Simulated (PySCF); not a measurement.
Level of theory: B3LYP-D3(BJ)/def2-TZVP // BP86-D3(BJ)/def2-SVP (PySCF). Isolated molecules, 0 K electronic values unless said otherwise. One relaxed conformer stands for a flexible species; it need not be the lowest. B3LYP has the VWN-RPA correlation part, as in Gaussian. 

Reference species: [Zr(OH)4] (neutral, multiplicity 1).

- HOMO–LUMO gap: 7.88 eV
- coordination number: 4
- HOMO: -8.17 eV

Changed species: [Hf(OH)4] (M = Hf; the reference has M = Zr).

Q: Give the shifts of the HOMO–LUMO gap, coordination number and HOMO.

A: the HOMO–LUMO gap hardly moves; the coordination number hardly moves; the HOMO increases by 0.05 eV, to -8.12 eV.
